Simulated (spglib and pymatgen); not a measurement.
Space group I4₁/amd, origin choice 1 (No. 141); a = b = 10.515 Å, c = 6.762 Å, α = β = γ = 90.00°

```json
[
 {"atom": "Pr", "site": "4b", "symmetry": "-4m2", "x": "0.0000", "y": "0.0000", "z": "0.5000"},
 {"atom": "Zn", "site": "32i", "symmetry": "1", "x": "0.2055", "y": "0.1223", "z": "0.1966"},
 {"atom": "Zn", "site": "8c", "symmetry": ".2/m.", "x": "0.0000", "y": "0.2500", "z": "0.1250"},
 {"atom": "Zn", "site": "4a", "symmetry": "-4m2", "x": "0.0000", "y": "0.0000", "z": "0.0000"}
]
```

Expand the sites to the full conventional cell.

48 atoms, in fractional coordinates:

```json
[
 {"atom": "Pr", "x": "0.0000", "y": "0.0000", "z": "0.5000"},
 {"atom": "Pr", "x": "0.0000", "y": "0.5000", "z": "0.7500"},
 {"atom": "Pr", "x": "0.5000", "y": "0.0000", "z": "0.2500"},
 {"atom": "Pr", "x": "0.5000", "y": "0.5000", "z": "0.0000"},
 {"atom": "Zn", "x": "0.1223", "y": "0.2055", "z": "0.8034"},
 {"atom": "Zn", "x": "0.1223", "y": "0.2945", "z": "0.4466"},
 {"atom": "Zn", "x": "0.1223", "y": "0.7055", "z": "0.4466"},
 {"atom": "Zn", "x": "0.1223", "y": "0.7945", "z": "0.8034"},
 {"atom": "Zn", "x": "0.2055", "y": "0.1223", "z": "0.1966"},
 {"atom": "Zn", "x": "0.2055", "y": "0.3777", "z": "0.0534"},
 {"atom": "Zn", "x": "0.2055", "y": "0.6223", "z": "0.0534"},
 {"atom": "Zn", "x": "0.2055", "y": "0.8777", "z": "0.1966"},
 {"atom": "Zn", "x": "0.2945", "y": "0.1223", "z": "0.5534"},
 {"atom": "Zn", "x": "0.2945", "y": "0.3777", "z": "0.6966"},
 {"atom": "Zn", "x": "0.2945", "y": "0.6223", "z": "0.6966"},
 {"atom": "Zn", "x": "0.2945", "y": "0.8777", "z": "0.5534"},
 {"atom": "Zn", "x": "0.3777", "y": "0.2055", "z": "0.9466"},
 {"atom": "Zn", "x": "0.3777", "y": "0.2945", "z": "0.3034"},
 {"atom": "Zn", "x": "0.3777", "y": "0.7055", "z": "0.3034"},
 {"atom": "Zn", "x": "0.3777", "y": "0.7945", "z": "0.9466"},
 {"atom": "Zn", "x": "0.6223", "y": "0.2055", "z": "0.9466"},
 {"atom": "Zn", "x": "0.6223", "y": "0.2945", "z": "0.3034"},
 {"atom": "Zn", "x": "0.6223", "y": "0.7055", "z": "0.3034"},
 {"atom": "Zn", "x": "0.6223", "y": "0.7945", "z": "0.9466"},
 {"atom": "Zn", "x": "0.7055", "y": "0.1223", "z": "0.5534"},
 {"atom": "Zn", "x": "0.7055", "y": "0.3777", "z": "0.6966"},
 {"atom": "Zn", "x": "0.7055", "y": "0.6223", "z": "0.6966"},
 {"atom": "Zn", "x": "0.7055", "y": "0.8777", "z": "0.5534"},
 {"atom": "Zn", "x": "0.7945", "y": "0.1223", "z": "0.1966"},
 {"atom": "Zn", "x": "0.7945", "y": "0.3777", "z": "0.0534"},
 {"atom": "Zn", "x": "0.7945", "y": "0.6223", "z": "0.0534"},
 {"atom": "Zn", "x": "0.7945", "y": "0.8777", "z": "0.1966"},
 {"atom": "Zn", "x": "0.8777", "y": "0.2055", "z": "0.8034"},
 {"atom": "Zn", "x": "0.8777", "y": "0.2945", "z": "0.4466"},
 {"atom": "Zn", "x": "0.8777", "y": "0.7055", "z": "0.4466"},
 {"atom": "Zn", "x": "0.8777", "y": "0.7945", "z": "0.8034"},
 {"atom": "Zn", "x": "0.0000", "y": "0.2500", "z": "0.1250"},
 {"atom": "Zn", "x": "0.0000", "y": "0.7500", "z": "0.1250"},
 {"atom": "Zn", "x": "0.2500", "y": "0.0000", "z": "0.8750"},
 {"atom": "Zn", "x": "0.2500", "y": "0.5000", "z": "0.3750"},
 {"atom": "Zn", "x": "0.5000", "y": "0.2500", "z": "0.6250"},
 {"atom": "Zn", "x": "0.5000", "y": "0.7500", "z": "0.6250"},
 {"atom": "Zn", "x": "0.7500", "y": "0.0000", "z": "0.8750"},
 {"atom": "Zn", "x": "0.7500", "y": "0.5000", "z": "0.3750"},
 {"atom": "Zn", "x": "0.0000", "y": "0.0000", "z": "0.0000"},
 {"atom": "Zn", "x": "0.0000", "y": "0.5000", "z": "0.2500"},
 {"atom": "Zn", "x": "0.5000", "y": "0.0000", "z": "0.7500"},
 {"atom": "Zn", "x": "0.5000", "y": "0.5000", "z": "0.5000"}
]
```

The structure is the DFT-relaxed one (GGA, GGA+U or r2SCAN) of Materials Project entry mp-568148. (spglib and pymatgen; tolerance 0.01 Å.)
